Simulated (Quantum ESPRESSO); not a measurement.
```
CsRb2YBr6
1.0
    0.00000     6.20162     6.20162
    6.20162     0.00000     6.20162
    6.20162     6.20162     0.00000
Cs Rb Y Br
1 2 1 6
Cartesian
  6.20162   6.20162   6.20162
  9.30243   9.30243   9.30243
  3.10081   3.10081   3.10081
  0.00000   0.00000   0.00000
  2.79643   6.20162   6.20162
  9.60681   6.20162   6.20162
  6.20162   2.79643   6.20162
  6.20162   9.60681   6.20162
  6.20162   6.20162   2.79643
  6.20162   6.20162   9.60681
```
The cell comes from the Materials Project (a computed structure). It is CsRb2YBr6 in Fm-3m; whether this form has been observed was not checked. Stability against distortions was not tested. The run has no spin polarisation.

A lattice sum over point charges, one formal value an element (Cs +1, Rb +1, Y +3, Br -1), with no Sternheimer factor, costs far less than a self-consistent run. Taken along the main axis of each site's self-consistent tensor, it gives:

```csv
site,"V along that axis, point charges (a.u.)"
"Br (atoms 5, 6, 7, 8, 9, 10)",0.035
```

Question: How do the values of the PAW reconstruction of the field gradient on a scalar-relativistic PBE ground state (a modified build of Quantum ESPRESSO, JTH datasets) compare?

Answer: 
| site | Vzz, PAW (a.u.) | PAW over point charges |
|---|---|---|
| Br | 0.710 | 20 |
  Cores are frozen. Against all-electron runs on small test molecules, this scheme's |Vzz| missed by −5 % on Br.
